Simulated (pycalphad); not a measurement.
Computed with pycalphad from the COST 507 light-alloy database (1999), at 1 atm. The database dates from 1999; later assessments differ in places, in temperatures and in the compounds included. Diffusion is slow at the low end, where real alloys seldom reach equilibrium.

Task: How does the equilibrium phase assembly of Cu-3.607Al (wt.%) change on cooling from 1227 °C to 227 °C?

Result: 
| T (°C) | phases above | phases below |
|---|---|---|
| 1079.0 | LIQUID | FCC_A1 + LIQUID |
| 1077.7 | FCC_A1 + LIQUID | FCC_A1 |
Changes were sought between steps of 25 K, so a narrower field can be missed.

FCC_A1 is fcc.
